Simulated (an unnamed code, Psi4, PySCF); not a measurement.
System: Li₃ (charge 0, doublet). SMILES: [Li]([Li])[Li]
Structure (B3LYP-D3(BJ)/def2-TZVP (unnamed code) minimum search):
```xyz
3

Li    -1.1991    -0.8538     0.0158
Li     1.5842    -0.9560    -0.0058
Li    -0.3851     1.8097    -0.0100
```
Charge 0, spin multiplicity 2.

Wanted: vertical ionisation energy to the singlet, in eV. Terms: dispersion terms only where a functional's name holds one; non-relativistic; six Cartesian d functions in 6-31G* and its kin unless marked 5d; frozen cores in correlated levels; spin-orbit terms left out; 6-311+G** with 5d; open shells spin-unrestricted; each state is the SCF solution reached for its charge and spin. First-principles rows: single points at B3LYP-D3(BJ) geometries (unnamed code). A UHF reference is markedly spin-contaminated in at least one set, which strains HF and MP2.

```
level               program  vertical ionisation energy to the singlet (eV)
------------------  -------  ----------------------------------------------
HF/6-31G*           unnamed                                            4.02
HF/6-311+G**        unnamed                                            4.08
PBE/6-31G*          unnamed                                            4.38
PBE/6-311+G**       unnamed                                            4.40
B3LYP/STO-3G        unnamed                                            3.77
B3LYP/3-21G         unnamed                                            4.29
B3LYP/6-31G*        unnamed                                            4.29
B3LYP/6-311+G**     unnamed                                            4.32
M06-2X/6-31G* (5d)    PySCF                                            4.13
wB97X-D/6-31G*         Psi4                                            4.05
MP2/6-31G*          unnamed                                            3.91
MP2/6-311+G**       unnamed                                            3.96
B3LYP/def2-TZVPD    unnamed                                            4.32
wB97X-V/def2-TZVPD  unnamed                                            4.11
```

No value to compare with is used here. The 12 habitual levels span 3.77 (B3LYP/STO-3G) to 4.40 eV (PBE/6-311+G**); B3LYP/def2-TZVPD gives 4.32.

The levels are drawn from those run, B3LYP/6-31G* more often than the rest, none by its result; left out are runs that failed, that the program found above a lower state of the same kind, or whose <S^2> lies over 0.5 above the pure value.
